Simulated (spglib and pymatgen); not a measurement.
Sc₂Pd in Fd-3m

Space group Fd-3m, origin choice 1 (No. 227); a = 12.468 Å, b = 12.468 Å, c = 12.468 Å, α = 90.00°, β = 90.00°, γ = 90.00°

```csv
atom,site,symmetry,x,y,z
Sc,16d,.-3m,0.6250,0.6250,0.6250
Sc,48f,2.mm,0.0000,0.0000,0.1842
Pd,32e,.3m,0.4101,0.4101,0.4101
```

**Question.** Describe the stacking of atomic layers parallel to (111) and the surface mesh of an ideal cut.

**Answer.** Surface mesh 8.816 Å × 8.816 Å, angle 120.0°, area 67.31 Å². The stacking repeats (up to a lateral shift) every 7.198 Å. Layers (atoms within 0.1 Å grouped), per mesh:

```
layer  height (Å)  atoms  gap to next (Å)
-----  ----------  -----  ---------------
1            0.00    Sc3             0.43
2            0.43     Sc             0.43
3            0.85    Sc3             1.63
4            2.48    Pd3             0.17
5            2.65    Sc3             0.33
6            2.98     Pd             1.04
7            4.03    Sc3             1.04
8            5.07     Pd             0.33
9            5.40    Sc3             0.17
10           5.57    Pd3             1.63
```

Coordinates from mp-1190862 of the Materials Project (computed, not measured). (spglib and pymatgen; tolerance 0.01 Å.)
